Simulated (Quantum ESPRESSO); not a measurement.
## Several settings converged on Cr (P4/nmm, 2 atoms in the cell)

```xyz
2
Lattice="2.8714 0.0000 0.0000 0.0000 2.8714 0.0000 0.0000 0.0000 2.8714" Properties=species:S:1:pos:R:3 pbc="T T T"
Cr     0.0000     0.0000     0.0500
Cr     1.4357     1.4357     1.4357
```
Moments meant for the start (each program seeds them in its own way; μB, in the order of the atoms Cr Cr): 1.5 -1.5.

Base method: PBE, SSSP 1.1.2 efficiency (PBE) pseudopotentials (plane waves; Quantum ESPRESSO).

Base settings: ecutwfc = 50 Ry; ecutrho = 400 Ry; occupations = smearing; smearing = fermi-dirac; degauss = 0.0073499 Ry; nspin = 2; potentials = {Cr1: cr_pbe_v1.5.uspp.F.UPF, Cr2: cr_pbe_v1.5.uspp.F.UPF}; K_POINTS = automatic 5 5 5 0 0 0; conv_thr = 1e-09 Ry; mixing_beta = 0.3.

The count of work is k-points × plane waves × bands × iterations; it is no time. Core times come from one kind of shared machine, to one figure; runs under 30 s give none.

**Shifted k-point meshes**

The magnetic state is not the same in all runs (site moments differ, or a search went on to a lower state), so steps between rows are not convergence errors alone.

```csv
K_POINTS,free energy less the last step's (meV/atom),pressure (GPa),largest difference of a force vector from the last step's (eV/Å),count of work / last
automatic 2 2 2 1 1 1,-977.15,-21.55,0.477,0.0036
automatic 4 4 4 1 1 1,-13.57,2.12,0.039,0.015
automatic 6 6 6 1 1 1,10.24,-0.54,0.015,0.044
automatic 18 18 18 1 1 1,0.00,-0.57,0.000,1.0
```

Coarsest K_POINTS that holds the free energy within 5 meV/atom: not settled: the last two steps still differ by 10 meV/atom, over half the tolerance, so the ladder does not show it.

Coarsest K_POINTS that holds the forces within 0.02 eV/Å: not settled: the last two steps still differ by 0.015 eV/Å, over half the tolerance, so the ladder does not show it.

Coarsest K_POINTS that holds the pressure within 1 GPa of the last step, with all finer ones: automatic 6 6 6 1 1 1, at 0.044 of the last step's count of work; the step before is off by 2.7 GPa.

**The k-point mesh at a smearing width of 0.3 eV**

In this ladder: degauss = 0.02205 Ry.

| K_POINTS | free energy less the last step's (meV/atom) | pressure (GPa) | largest difference of a force vector from the last step's (eV/Å) | count of work / last | core time / last (rough) |
|---|---|---|---|---|---|
| automatic 4 4 4 0 0 0 | -22.92 | -4.58 | 0.021 | 0.097 | 0.2 |
| automatic 6 6 6 0 0 0 | -3.15 | -3.40 | 0.005 | 0.17 | 0.3 |
| automatic 9 9 9 0 0 0 | -0.25 | -3.37 | 0.000 | 0.27 | 0.4 |
| automatic 15 15 15 0 0 0 | 0.00 | -3.38 | 0.000 | 1.0 | 1 |

Coarsest K_POINTS that holds the free energy within 1 meV/atom of the last step, with all finer ones: automatic 9 9 9 0 0 0, at 0.27 of the last step's count of work and about 0.4 of the last step's time; the step before is off by 3.2 meV/atom.

Coarsest K_POINTS that holds the pressure within 1 GPa of the last step, with all finer ones: automatic 6 6 6 0 0 0, at 0.17 of the last step's count of work and about 0.3 of the last step's time; the step before is off by 1.2 GPa.

Coarsest K_POINTS that holds the forces within 0.01 eV/Å of the last step, with all finer ones: automatic 6 6 6 0 0 0, at 0.17 of the last step's count of work and about 0.3 of the last step's time; the step before is off by 0.021 eV/Å.

On the base run: the starting cell has typed, rounded lattice constants, without a prior relaxation at this level. Its lattice was rescaled by up to half a per cent. One atom was moved a little off its site on purpose. The magnetic order is the one reached from the typed start; others were not searched systematically. Without a gap this mesh is coarse (it stands for a supercell whose shortest vector is 14 Å).
